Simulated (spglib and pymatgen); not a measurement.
Space group Pnma (No. 62); a = 11.2984 Å, b = 7.1018 Å, c = 9.3013 Å, α = β = γ = 90.00°

```tsv
atom	site	symmetry	x	y	z
Rb	4c	.m.	0.1801	0.2500	0.3347
Fe	4c	.m.	0.0675	0.2500	0.8124
Cl	4c	.m.	0.2194	0.2500	0.9584
Cl	4c	.m.	0.1028	0.7500	0.0759
Cl	8d	1	0.0806	0.0003	0.6729
```

Question: Treat the ions as point charges Rb +1, Fe +3, Cl -1: what are the Madelung potentials and the lattice sum per formula unit?

Answer: Ewald energy -59.70 eV per RbFeCl4 (-5760 kJ/mol). Potentials: Rb (4c) -8.05 V, Fe (4c) -23.56 V, Cl (4c at 0.219, 0.250, 0.958) 10.03 V, Cl (4c at 0.103, 0.750, 0.076) 11.22 V, Cl (8d) 9.71 V (zero of potential: the cell average). This is the point-charge term alone, without repulsion, polarisation or covalency.

The structure is the DFT-relaxed one (GGA, GGA+U or r2SCAN) of Materials Project entry mp-504968. By spglib and pymatgen, symprec 0.01 Å.
